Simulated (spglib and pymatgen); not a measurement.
**Zr4C3N in R-3m**

Space group R-3m, hexagonal axes (No. 166); a = 3.314 Å, b = 3.314 Å, c = 32.432 Å, α = 90.00°, β = 90.00°, γ = 120.00°

```
atom  site  symmetry       x       y       z
----  ----  --------  ------  ------  ------
Zr      6c        3m  0.0000  0.0000  0.1255
Zr      6c        3m  0.0000  0.0000  0.3760
C       6c        3m  0.0000  0.0000  0.2519
C       3b       -3m  0.0000  0.0000  0.5000
N       3a       -3m  0.0000  0.0000  0.0000
```

### Question
Generate every atomic position in the conventional cell.

### Answer
24 atoms, in fractional coordinates:

```
atom       x       y       z
----  ------  ------  ------
Zr    0.0000  0.0000  0.1255
Zr    0.0000  0.0000  0.8745
Zr    0.3333  0.6667  0.5412
Zr    0.3333  0.6667  0.7922
Zr    0.6667  0.3333  0.2078
Zr    0.6667  0.3333  0.4588
Zr    0.0000  0.0000  0.3760
Zr    0.0000  0.0000  0.6240
Zr    0.3333  0.6667  0.0427
Zr    0.3333  0.6667  0.2907
Zr    0.6667  0.3333  0.7093
Zr    0.6667  0.3333  0.9573
C     0.0000  0.0000  0.2519
C     0.0000  0.0000  0.7481
C     0.3333  0.6667  0.4148
C     0.3333  0.6667  0.9186
C     0.6667  0.3333  0.0814
C     0.6667  0.3333  0.5852
C     0.0000  0.0000  0.5000
C     0.3333  0.6667  0.1667
C     0.6667  0.3333  0.8333
N     0.0000  0.0000  0.0000
N     0.3333  0.6667  0.6667
N     0.6667  0.3333  0.3333
```

Structure: Materials Project mp-1215389, relaxed with DFT. Worked out with spglib and pymatgen to 0.01 Å.
